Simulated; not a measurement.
## Quick settings and what they miss: HfAu2 (P1, 3 atoms in the cell)

Self-consistent single point.

```
CELL_PARAMETERS angstrom
     -1.77286     1.77286     4.35630
      1.77286    -1.77286     4.35630
      1.77286     1.77286    -4.35630
ATOMIC_POSITIONS crystal
  Hf 0.99949 0.99874 0.99917
  Au 0.66096 0.67171 0.00357
  Au 0.33955 0.32955 0.99726
```

Method of the run: PBEsol, default PAW files made with PBE (plane waves).

Base settings: basis.ecutwfc = 30.9 Ry; kpoints.mp_grid.grid = 8 8 11; kpoints.mp_grid.shift = 0.5 0.5 0.5; hamiltonian.xc = pbesol; hamiltonian.pseudopotentials = {kind: paw} (the program's default PAW files); scf.occupations.method = cold; scf.occupations.width = 0.0073 Ry.

Tight run (finer mesh or higher cutoff; not a proven limit): basis.ecutwfc: 30.9 Ry → 43.4 Ry; kpoints.mp_grid.grid: 8 8 11 → 11 11 15; scf.convergence.dr2_threshold: default (1e-07 eV) → 1e-09 eV. It gave Fermi level (on the code's own zero) 21.81 eV; pressure -2.41 GPa; largest force (vector length) 0.456 eV/Å.

Quick runs, as changes from the base:
- A: the base itself
- B: basis.ecutwfc: 30.9 Ry → 15.4 Ry; kpoints.mp_grid.grid: 8 8 11 → 4 4 4; scf.occupations.method: cold → methfessel_paxton; scf.occupations.width: 0.0073 Ry → 0.0147 Ry
- C: basis.ecutwfc: 30.9 Ry → 18.4 Ry; kpoints.mp_grid.grid: 8 8 11 → 6 6 6; scf.occupations.method: cold → gaussian; scf.occupations.width: 0.0073 Ry → 0.0367 Ry; scf.convergence.dr2_threshold: default (1e-07 eV) → 0.001 eV
- D: basis.ecutwfc: 30.9 Ry → 21.7 Ry; kpoints.mp_grid.grid: 8 8 11 → 4 4 4; scf.occupations.width: 0.0073 Ry → 0.02 Ry
- E: basis.ecutwfc: 30.9 Ry → 18.4 Ry; kpoints.mp_grid.grid: 8 8 11 → 3 3 3; scf.occupations.method: cold → gaussian; scf.occupations.width: 0.0073 Ry → 0.0147 Ry
- F: basis.ecutwfc: 30.9 Ry → 21.7 Ry; kpoints.mp_grid.grid: 8 8 11 → 8 8 8; scf.occupations.width: 0.0073 Ry → 0.01 Ry; scf.convergence.dr2_threshold: default (1e-07 eV) → 0.001 eV

Energies are extrapolated to zero smearing width, which holds to low order in the width alone.

The count of work is k-points × plane waves × bands × iterations; it is no time. 

Pressures in the table are the program's without its Pulay estimate, at a fixed set of plane waves; the tight run's value above holds the estimate.

The starting cell comes from a database of computed structures (which also holds hypothetical and non-ambient phases and stackings), without a prior relaxation at this level. Its atoms were displaced at random from the sites of space group no. 139.

```
run  energy less tight (meV/atom)  pressure less tight (GPa)  largest miss in a force vector (eV/Å)  count of work / tight
---  ----------------------------  -------------------------  -------------------------------------  ---------------------
A                             1.5                      -0.05                                  0.010                   0.17
B                          5960.8                    -264.63                                  0.280                 0.0061
C                          1173.5                     -71.17                                  0.075                  0.021
D                           148.4                     -12.69                                  0.021                 0.0095
E                          1163.5                     -72.06                                  0.212                 0.0035
F                           140.1                     -12.66                                  0.008                  0.038
```

Among the runs at the tight run's level, the energy misses run from 1.5 to 5960.8 meV/atom.

Keys are those of the program.
